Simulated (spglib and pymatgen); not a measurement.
```cif
data_Cr6DyGe6
_chemical_formula_sum 'Dy1 Cr6 Ge6'
_space_group_name_H-M_alt 'P6/mmm'
_space_group_IT_number 191
_space_group_name_Hall '-P 6 2'
_cell_length_a 5.11089
_cell_length_b 5.11089
_cell_length_c 8.32366
_cell_angle_alpha 90.000
_cell_angle_beta 90.000
_cell_angle_gamma 120.000
loop_
_atom_site_label
_atom_site_type_symbol
_atom_site_symmetry_multiplicity
_atom_site_Wyckoff_symbol
_atom_site_fract_x
_atom_site_fract_y
_atom_site_fract_z
_atom_site_occupancy
Dy1 Dy 1 a 0.00000 0.00000 0.00000 1
Cr1 Cr 6 i 0.50000 0.50000 0.25047 1
Ge1 Ge 2 c 0.33333 0.66667 0.00000 1
Ge2 Ge 2 d 0.33333 0.66667 0.50000 1
Ge3 Ge 2 e 0.00000 0.00000 0.34576 1
```

Task: Which lines does a powder of this crystal give with Cu Kα radiation (λ = 1.54184 Å)?

Result: Simulated powder pattern, Cu Kα, λ = 1.54184 Å (kinematic, ideal powder, no thermal factors, no anomalous dispersion; the 30 strongest lines at most, above 1 %, up to 2θ = 90°):

| 2θ (°) | d (Å) | I/Imax (%) | hkl |
|---|---|---|---|
| 10.63 | 8.324 | 8.4 | (0001) |
| 20.06 | 4.426 | 2.8 | (1 0 -1 0) |
| 22.75 | 3.908 | 10.0 | (1 0 -1 1) |
| 29.46 | 3.032 | 4.1 | (1 0 -1 2) |
| 32.26 | 2.775 | 12 | (0003) |
| 35.12 | 2.555 | 76 | (1 1 -2 0) |
| 36.79 | 2.443 | 3.2 | (1 1 -2 1) |
| 38.29 | 2.351 | 45 | (1 0 -1 3) |
| 40.77 | 2.213 | 46 | (2 0 -2 0) |
| 41.47 | 2.178 | 100 | (1 1 -2 2) |
| 43.49 | 2.081 | 24 | (0004) |
| 46.47 | 1.954 | 34 | (2 0 -2 2) |
| 48.33 | 1.883 | 9.8 | (1 0 -1 4) |
| 48.43 | 1.880 | 23 | (1 1 -2 3) |
| 52.92 | 1.730 | 18 | (2 0 -2 3) |
| 57.08 | 1.614 | 9.2 | (1 1 -2 4) |
| 59.31 | 1.558 | 2.7 | (1 0 -1 5) |
| 61.13 | 1.516 | 4.8 | (2 0 -2 4) |
| 63.00 | 1.475 | 14 | (3 0 -3 0) |
| 65.11 | 1.433 | 19 | (2 1 -3 3) |
| 67.34 | 1.391 | 23 | (3 0 -3 2) |
| 71.23 | 1.324 | 4.5 | (1 0 -1 6) |
| 72.49 | 1.304 | 5.2 | (2 1 -3 4) |
| 72.57 | 1.303 | 6.7 | (3 0 -3 3) |
| 74.22 | 1.278 | 27 | (2 2 -4 0) |
| 78.44 | 1.219 | 27 | (1 1 -2 6) |
| 79.66 | 1.204 | 3.6 | (3 0 -3 4) |
| 83.25 | 1.161 | 4.8 | (2 2 -4 3) |
| 86.74 | 1.123 | 8.5 | (3 1 -4 3) |
| 88.32 | 1.107 | 4.3 | (4 0 -4 0) |

Coordinates from mp-1105070 of the Materials Project (computed, not measured). By spglib and pymatgen, symprec 0.01 Å.
